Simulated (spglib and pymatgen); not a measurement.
# Li(ErGe)4 structure problem

An unreduced description of a crystal follows.

```
Li(ErGe)4
1.0
    7.05214    14.50197     0.00000
    7.05214   -14.50197    -7.60886
   -7.05214     0.00000     0.00000
Er Ge Li
16 16 4
Direct
  0.56034   0.27301   0.03181
  0.16787   0.90969   0.93015
  0.77593   0.76281   0.89133
  0.92281   0.40969   0.34357
  0.38346   0.39949   0.48141
  0.92281   0.90969   0.68509
  0.02099   0.76281   0.13639
  0.38346   0.89949   0.44815
  0.56034   0.77301   0.99855
  0.68682   0.39949   0.78477
  0.77593   0.26281   0.54981
  0.25698   0.27301   0.72845
  0.16787   0.40969   0.58863
  0.02099   0.26281   0.79487
  0.25698   0.77301   0.69519
  0.68682   0.89949   0.75151
  0.80960   0.67395   0.14688
  0.40167   0.05233   0.96835
  0.35719   0.22154   0.47751
  0.54213   0.62017   0.17665
  0.58661   0.95096   0.00245
  0.58661   0.45096   0.43635
  0.54213   0.12017   0.51161
  0.80960   0.17395   0.18388
  0.13420   0.49855   0.33308
  0.40167   0.55233   0.30331
  0.97429   0.55233   0.87593
  0.35719   0.72154   0.04361
  0.96951   0.12017   0.93899
  0.97429   0.05233   0.54097
  0.96951   0.62017   0.60403
  0.13420   0.99855   0.29608
  0.69426   0.55861   0.27206
  0.69426   0.05861   0.59734
  0.24954   0.61389   0.20790
  0.24954   0.11389   0.88262
```

### Question
What is the symmetry of this crystal? Give space group, standard cell and sites.

### Answer
Orthorhombic, point group mmm, Pearson symbol oP36; the primitive cell holds 36 atoms. Sites, in one of the equivalent choices of origin:

Space group Pnma (No. 62); a = 7.052 Å, b = 14.502 Å, c = 7.609 Å, α = 90.00°, β = 90.00°, γ = 90.00°

```json
[
 {"atom": "Li", "site": "4c", "symmetry": ".m.", "x": "0.1626", "y": "0.2500", "z": "0.5276"},
 {"atom": "Er", "site": "8d", "symmetry": "1", "x": "0.3292", "y": "0.1275", "z": "0.1766"},
 {"atom": "Er", "site": "8d", "symmetry": "1", "x": "0.0166", "y": "0.5983", "z": "0.1868"},
 {"atom": "Ge", "site": "4c", "symmetry": ".m.", "x": "0.0185", "y": "0.2500", "z": "0.0877"},
 {"atom": "Ge", "site": "4c", "symmetry": ".m.", "x": "0.2169", "y": "0.7500", "z": "0.3647"},
 {"atom": "Ge", "site": "8d", "symmetry": "1", "x": "0.1675", "y": "0.0363", "z": "0.4661"}
]
```

Structure: Materials Project mp-1211564, relaxed with DFT. By spglib and pymatgen, symprec 0.01 Å.
